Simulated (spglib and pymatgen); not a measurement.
# Ce(MnSi)$_{2}$ in I4/mmm

Space group I4/mmm (No. 139); a = 4.112 Å, b = 4.112 Å, c = 10.525 Å, α = 90.00°, β = 90.00°, γ = 90.00°

```csv
atom,site,symmetry,x,y,z
Ce,2a,4/mmm,0.0000,0.0000,0.0000
Mn,4d,-4m2,0.0000,0.5000,0.2500
Si,4e,4mm,0.0000,0.0000,0.3854
```

Describe the stacking of atomic layers parallel to (110) and the surface mesh of an ideal cut.

Surface mesh 5.816 Å × 6.012 Å, angle 118.9°, area 30.60 Å². The stacking repeats (up to a lateral shift) every 2.908 Å. Layers (atoms within 0.1 Å grouped), per mesh:

```json
[
 {"layer": "1", "height (Å)": "0.00", "atoms": "Mn2", "gap to next (Å)": "1.45"},
 {"layer": "2", "height (Å)": "1.45", "atoms": "Ce Si2", "gap to next (Å)": "1.45"}
]
```

Structure: Materials Project mp-2965, relaxed with DFT. Analysis: spglib and pymatgen, 0.01 Å.
